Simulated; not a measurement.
Subject: the energy of the reaction as written. Reaction: 2 S (Fddd) + C (graphite) + 2 Ti (hcp) → cell A. A negative value means that the right-hand side lies lower.

Cell A: a slab of composition Ti2CS2, 5 atoms, hexagonal cell of 3.20 Å (8.9 Å²), symmetry P-3m1 within 0.02 Å, 5.5 Å thick under 16 Å of vacuum, in-plane vectors held at the given values, so it may be strained; planes from bottom to top: S | Ti | C | Ti | S; a model cell; spin state with PBE: run without spin, k-point mesh 11×11×1.
```xyz
5
Lattice="3.2000 0.0000 0.0000 1.6000 2.7713 0.0000 0.0000 0.0000 21.0007" Properties=species:S:1:pos:R:3 pbc="T T T"
C      0.0000     0.0000    10.5004
Ti     1.6000     0.9238    11.7048
Ti     3.2000     1.8475     9.2959
S      3.2000     1.8475    13.2357
S      1.6000     0.9238     7.7650
```

Reference: S (Fddd), 32 atoms in the cell, k-point mesh 4×4×4 on the run's own vectors. Conventional cell: a = 10.3211 Å, b = 12.6924 Å, c = 24.3750 Å, α = 90.00°, β = 90.00°, γ = 90.00°.

Reference: C (graphite, P6₃/mmc), 4 atoms in the cell, k-point mesh 18×18×6 on the run's own vectors. Conventional cell: a = b = 2.4650 Å, c = 6.7419 Å, α = β = 90.00°, γ = 120.00°.

Reference: Ti (hcp, P6₃/mmc), 2 atoms in the cell; spin state with PBE: run without spin, k-point mesh 24×24×14 on the run's own vectors. Conventional cell: a = b = 2.887 Å, c = 4.577 Å, α = β = 90.00°, γ = 120.00°.

Computed with an electronic-structure code (plane waves, PAW), the program's default PAW set, cutoff 420 eV, 500 eV for r2SCAN. The structures are at rest with PBE+D3(BJ), within the held lattices; other levels are single points on them. Neutral cells; Fermi-Dirac smearing of at most 0.10 eV in the solids, energies taken to zero width. The lattices are those relaxed with PBE+D3(BJ) or held as stated, so at other levels the solids can be strained, which adds to the spread. Larger cells are relaxed from a start prepared with the learned potential CHGNet, on a coarser mesh till forces fall under 0.03 eV/Å, which some starts already meet. A dispersion term (D3(BJ), or D4 for r2SCAN) was computed beside these levels and is taken off wherever the name lacks it. The PAW files were made for PBE and serve at the other functionals too. Space groups of crystals are read within 0.01 Å. Nuclei at rest; no vibrational terms. No structure search was made; lower ones may exist. Values are for these cell sizes. Cell A has symmetry P-3m1 within 0.02 Å and got no random move, so less symmetric positions, which may lie lower, weren't tried.

Task: What value does r2SCAN+D4 give?

Result: -6.07 eV, for 2 S (Fddd) + C (graphite) + 2 Ti (hcp) → cell A.

Task: How does the value move with the functional?

Result: 
| Functional | value (eV) | less r2SCAN+D4 |
|---|---|---|
| PBE | -5.39 | 0.68 |
| PBE+D3(BJ) | -5.21 | 0.86 |
| r2SCAN | -6.08 | -0.01 |

The levels shown span 0.87 eV, from r2SCAN (-6.08) to PBE+D3(BJ) (-5.21).

The program is a first-principles code.
